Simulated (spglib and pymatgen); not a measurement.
This cell was written in a non-standard basis with a shifted origin.

```cif
data_Ag4S2
_chemical_formula_sum 'Ag4 S2'
_space_group_name_H-M_alt 'P 1'
_space_group_IT_number 1
_cell_length_a 8.52963
_cell_length_b 4.74053
_cell_length_c 8.79225
_cell_angle_alpha 57.373
_cell_angle_beta 125.495
_cell_angle_gamma 73.792
loop_
_space_group_symop_operation_xyz
  'x, y, z'
loop_
_atom_site_label
_atom_site_type_symbol
_atom_site_fract_x
_atom_site_fract_y
_atom_site_fract_z
_atom_site_occupancy
Ag1 Ag 0.71542 0.40391 0.07243 1
Ag2 Ag 0.49750 0.48572 0.60451 1
Ag3 Ag 0.49750 0.98572 0.10451 1
Ag4 Ag 0.27958 0.56753 0.13659 1
S1 S 0.05477 0.40596 0.91178 1
S2 S 0.94023 0.56548 0.29724 1
```

Q: Find the space group, the conventional cell and the occupied Wyckoff positions.

A: Monoclinic, point group 2/m, Pearson symbol mP6; the primitive cell holds 6 atoms. Sites, in one of the equivalent choices of origin:

Space group P2₁/m (No. 11); a = 4.222 Å, b = 7.405 Å, c = 4.234 Å, α = 90.00°, β = 111.80°, γ = 90.00°

```csv
atom,site,symmetry,x,y,z
Ag,2e,m,0.1139,0.2500,0.8960
Ag,2d,-1,0.5000,0.5000,0.5000
S,2e,m,0.7275,0.2500,0.2848
```

Coordinates from mp-556225 of the Materials Project (computed, not measured). Analysis: spglib and pymatgen, 0.01 Å.
